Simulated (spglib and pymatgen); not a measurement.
This cell was written in a non-standard basis with a shifted origin.

```
SrLaMgRuO6
1.0
   -5.60135    -5.65088     7.94810
    0.00000     5.65088     0.00000
   -0.03932    -5.65088    -7.94810
La Mg O Ru Sr
2 2 12 2 2
Direct
  0.72618   0.30587   0.94002
  0.22618   0.24127   0.94002
  0.73588   0.04597   0.19992
  0.23588   0.04037   0.19992
  0.65228   0.14237   0.37242
  0.15228   0.12177   0.37242
  0.97248   0.27717   0.47392
  0.01238   0.26497   0.93342
  0.45918   0.21477   0.88242
  0.30228   0.93567   0.00862
  0.52838   0.44837   0.53372
  0.51238   0.84137   0.93342
  0.02838   0.89057   0.53372
  0.80228   0.90087   0.00862
  0.47248   0.83037   0.47392
  0.95918   0.68317   0.88242
  0.23708   0.54407   0.70082
  0.73708   0.54647   0.70082
  0.74058   0.77917   0.45492
  0.24058   0.82657   0.45492
```

What is the symmetry of this crystal? Give space group, standard cell and sites.

Monoclinic, point group m, Pearson symbol mP20; the primitive cell holds 20 atoms. Sites, in one of the equivalent choices of origin:

Space group Pc (No. 7); a = 5.641 Å, b = 5.651 Å, c = 9.724 Å, α = γ = 90.00°, β = 125.17°

| atom | site | symmetry | x | y | z |
|---|---|---|---|---|---|
| Sr | 2a | 1 | 0.2451 | 0.2263 | 0.7490 |
| La | 2a | 1 | 0.7600 | 0.2823 | 0.2495 |
| Mg | 2a | 1 | 0.5001 | 0.2472 | 0.4993 |
| Ru | 2a | 1 | 0.9992 | 0.2488 | 0.9996 |
| O | 2a | 1 | 0.7666 | 0.0382 | 0.0423 |
| O | 2a | 1 | 0.2261 | 0.5266 | 0.4619 |
| O | 2a | 1 | 0.1663 | 0.0289 | 0.4580 |
| O | 2a | 1 | 0.8176 | 0.5158 | 0.0401 |
| O | 2a | 1 | 0.3276 | 0.2397 | 0.2432 |
| O | 2a | 1 | 0.6914 | 0.7326 | 0.2570 |

Coordinates from mp-1218208 of the Materials Project (computed, not measured). Analysis: spglib and pymatgen, 0.01 Å.
